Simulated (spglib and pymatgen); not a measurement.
**RbScBP2HO9 in P-1**

```cif
data_H2B2O18P4Rb2Sc2
_chemical_formula_sum 'Rb2 Sc2 B2 H2 P4 O18'
_space_group_name_H-M_alt 'P-1'
_space_group_IT_number 2
_space_group_name_Hall '-P 1'
_cell_length_a 5.33805
_cell_length_b 8.36674
_cell_length_c 8.44125
_cell_angle_alpha 87.811
_cell_angle_beta 86.743
_cell_angle_gamma 80.052
loop_
_atom_site_label
_atom_site_type_symbol
_atom_site_symmetry_multiplicity
_atom_site_Wyckoff_symbol
_atom_site_fract_x
_atom_site_fract_y
_atom_site_fract_z
_atom_site_occupancy
Rb1 Rb 2 i 0.72310 0.12200 0.32340 1
Sc1 Sc 2 i 0.28250 0.79850 0.19330 1
B1 B 2 i 0.11290 0.43620 0.27500 1
H1 H 2 i 0.40470 0.47600 0.12590 1
P1 P 2 i 0.21200 0.19500 0.05870 1
P2 P 2 i 0.19020 0.30260 0.58100 1
O1 O 2 i 0.45620 0.25790 0.00130 1
O2 O 2 i 0.43400 0.20840 0.64330 1
O3 O 2 i 0.28530 0.53950 0.20000 1
O4 O 2 i 0.03110 0.79030 0.39740 1
O5 O 2 i 0.04100 0.33010 0.15850 1
O6 O 2 i 0.05290 0.16150 0.92570 1
O7 O 2 i 0.12290 0.46850 0.66200 1
O8 O 2 i 0.27880 0.04560 0.16880 1
O9 O 2 i 0.25020 0.33480 0.40200 1
```

### Question
Do the factor-group analysis of the Γ-point phonons.

### Answer
Point group -1, 30 atoms in the primitive cell, 90 modes. Γ = 45Ag + 45Au. Acoustic: 3Au. IR active: 42Au. Raman active: 45Ag. Silent: none. (Labels as in phonopy's character tables, standard setting.)

Coordinates from mp-23809 of the Materials Project (computed, not measured). Worked out with spglib and pymatgen to 0.01 Å.
